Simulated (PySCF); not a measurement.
Gas-phase reaction: 2 AlF2OH + 3 ClO + ClF → 2 AlHCl2 + 5 FO

Method: PySCF energies plus ideal-gas RRHO corrections (1 bar). † marks an energy on the PBE0/def2-TZVP geometry and frequencies; other levels use their own. Open shells (unrestricted): ClO (multiplicity 2, electronic degeneracy 4), FO (multiplicity 2, electronic degeneracy 4); the rest are closed-shell singlets. Spin-orbit splitting is ignored; it lowers the true energy and changes the entropy of ClO, FO. B3LYP is the form with VWN-RPA correlation. AlF2OH, AlHCl2: computed as isolated molecules; such fragments, hydroxides, amides, oligomers or adducts are transient or little studied in the gas. The harmonic model lacks anharmonicity and excited electronic states, which grow with temperature; levels with a mode under 35 cm⁻¹ are left out.

```csv
level,"ΔE electronic, kJ","ΔH°(298 K), kJ","ΔS°(298 K), J/K","ΔG°(2000 K), kJ"
B3LYP/def2-TZVP†,1791,1762,166,1442
PBE/def2-SVP,1560,1532,162,1222
PBE0/def2-SVP†,1577,1548,166,1228
PBE0/def2-TZVP,1756,1726,166,1406
LDA/def2-TZVP†,1901,1872,166,1552
```
ΔH° is lowest at PBE/def2-SVP and highest at LDA/def2-TZVP†. No reference value is set beside these.
